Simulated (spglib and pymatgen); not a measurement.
Space group I4/mcm (No. 140); a = b = 5.5140 Å, c = 23.7057 Å, α = β = γ = 90.00°

| atom | site | symmetry | x | y | z |
|---|---|---|---|---|---|
| Sr | 8g | 2.mm | 0.0000 | 0.5000 | 0.1000 |
| Eu | 4b | -42m | 0.0000 | 0.5000 | 0.2500 |
| Nb | 4c | 4/m.. | 0.0000 | 0.0000 | 0.0000 |
| Cu | 8f | 4.. | 0.0000 | 0.0000 | 0.1784 |
| O | 8h | m.2m | 0.1806 | 0.3194 | 0.0000 |
| O | 16l | ..m | 0.2517 | 0.2483 | 0.1843 |
| O | 8f | 4.. | 0.0000 | 0.0000 | 0.0837 |

Primitive lattice vectors (Å):
```
 -2.7570    2.7570   11.8529
  2.7570   -2.7570   11.8529
  2.7570    2.7570  -11.8529
```

Question: Give the reciprocal lattice vectors (with 2π) and the volume of the Brillouin zone.

Answer: rows in 1/Å:
```
0.0000  1.1395  0.2650
1.1395  0.0000  0.2650
1.1395  1.1395  0.0000
```

Zone volume 0.6883 Å⁻³.

Question: Reduce the Γ-centred 12×12×12 Monkhorst–Pack mesh by symmetry and time reversal: how many points are left?

Answer: 163 of 1728.

Coordinates from mp-16786 of the Materials Project (computed, not measured). By spglib and pymatgen, symprec 0.01 Å.
